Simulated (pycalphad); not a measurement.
# Effect of Ti content in Ta-Ti

CALPHAD calculation (pycalphad, COST 507 light-alloy database (1999)), 1 atm. The data set is of 1999 and partly superseded. Amounts are mole fractions of atoms. Diffusion is slow at the low end, where real alloys seldom reach equilibrium.

| alloy | liquidus (°C) | first solid | solidus (°C) | phases at 1127 °C |
|---|---|---|---|---|
| Ta-0.05298Ti (wt.%) | 3014 | BCC_A2 | 3009 | BCC_A2 1.00 |
| Ta-0.07954Ti (wt.%) | 3012 | BCC_A2 | 3005 | BCC_A2 1.00 |
| Ta-0.2129Ti (wt.%) | 3005 | BCC_A2 | 2985 | BCC_A2 1.00 |

BCC_A2 is bcc.
